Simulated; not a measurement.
**Effort and miss along a sweep of kpoints.mp_grid.grid: Sr2CuBrO2 (R-3m, 6 atoms in the cell)**

```
Sr2CuBrO2
1.0
    2.01175     1.16148     9.50363
   -2.01175     1.16148     9.50363
    0.00000    -2.32297     9.50363
Sr Cu Br O
2 1 1 2
Direct
  0.74670   0.74670   0.74670
  0.25330   0.25330   0.25330
  0.50000   0.50000   0.50000
  0.00000   0.00000   0.00000
  0.43600   0.43600   0.43600
  0.56400   0.56400   0.56400
```

Computed with PBEsol, default PAW files made with PBE (plane waves).

Base settings: basis.ecutwfc = 30.9 Ry; kpoints.mp_grid.grid = 9 9 9; kpoints.mp_grid.shift = 0.5 0.5 0.5; hamiltonian.xc = pbesol; hamiltonian.pseudopotentials = {kind: paw} (the program's default PAW files); scf.occupations.method = cold; scf.occupations.width = 0.0073 Ry.

Misses are taken against the tightest run, 23 23 23, which need not be fully converged itself. The energy is the free energy per atom.

The count of work is k-points × plane waves × bands × iterations; it is no time, and leaves out set-up, grids and terms that scale otherwise. Core times come from one kind of shared machine and are given to one figure; runs under 30 s give none.

The starting cell comes from a database of published, mostly measured structures (it also holds non-ambient and calculated ones), without a prior relaxation at this level. The program's pressure includes its estimate of the finite-basis (Pulay) stress.

| kpoints.mp_grid.grid | energy less reference (meV/atom) | pressure less reference (GPa) | largest difference in the force on any atom (eV/Å) | count of work / reference | core time / reference (rough) |
|---|---|---|---|---|---|
| 1 1 1 | -10.27 | -1.63 | 1.322 | 0.0011 | – |
| 2 2 2 | 63.39 | 1.10 | 0.212 | 0.0019 | – |
| 3 3 3 | 2.62 | 0.04 | 0.013 | 0.0052 | – |
| 4 4 4 | 0.69 | 0.02 | 0.002 | 0.0087 | – |
| 5 5 5 | 0.06 | 0.00 | 0.000 | 0.016 | – |
| 7 7 7 | 0.01 | 0.00 | 0.000 | 0.038 | – |
| 8 8 8 | 0.00 | 0.00 | 0.000 | 0.052 | – |
| 9 9 9 | 0.00 | 0.00 | 0.000 | 0.074 | – |
| 11 11 11 | 0.00 | 0.00 | 0.000 | 0.13 | 0.1 |
| 13 13 13 | 0.00 | 0.00 | 0.000 | 0.20 | 0.2 |
| 15 15 15 | 0.00 | 0.00 | 0.000 | 0.30 | 0.3 |
| 19 19 19 | 0.00 | 0.00 | 0.000 | 0.58 | 0.6 |
| 23 23 23 | 0.00 | 0.00 | 0.000 | 1.0 | 1 |

Coarsest setting among those run that, with all tighter ones, holds the energy within 20 meV/atom of the reference: 3 3 3, off by 2.6 meV/atom; it needs 0.0052 of the reference's count of work. The coarser 1 1 1 also lies inside, but a setting between leaves the range again, so that is luck.

Coarsest setting among those run that, with all tighter ones, holds the energy within 0.5 meV/atom of the reference: 5 5 5, off by 0.06 meV/atom; it needs 0.016 of the reference's count of work.

The step from 1 1 1 to 3 3 3: it takes the miss in the energy from 10 to 2.6 meV/atom, for 4.8 times the count of work.

Keys are those of the program.
